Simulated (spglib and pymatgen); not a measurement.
Space group P4/nmm, origin choice 1 (No. 129); a = 3.780 Å, b = 3.780 Å, c = 7.307 Å, α = 90.00°, β = 90.00°, γ = 90.00°

```tsv
atom	site	symmetry	x	y	z
La	2c	4mm	0.5000	0.0000	0.1782
Ni	2b	-4m2	0.5000	0.5000	0.5000
B	2c	4mm	0.0000	0.5000	0.3657
N	2c	4mm	0.0000	0.5000	0.1680
```

### Question
Expand the sites to the full conventional cell.

### Answer
8 atoms, in fractional coordinates:

```json
[
 {"atom": "La", "x": "0.0000", "y": "0.5000", "z": "0.8218"},
 {"atom": "La", "x": "0.5000", "y": "0.0000", "z": "0.1782"},
 {"atom": "Ni", "x": "0.0000", "y": "0.0000", "z": "0.5000"},
 {"atom": "Ni", "x": "0.5000", "y": "0.5000", "z": "0.5000"},
 {"atom": "B", "x": "0.0000", "y": "0.5000", "z": "0.3657"},
 {"atom": "B", "x": "0.5000", "y": "0.0000", "z": "0.6343"},
 {"atom": "N", "x": "0.0000", "y": "0.5000", "z": "0.1680"},
 {"atom": "N", "x": "0.5000", "y": "0.0000", "z": "0.8320"}
]
```

Coordinates from mp-20881 of the Materials Project (computed, not measured). By spglib and pymatgen, symprec 0.01 Å.
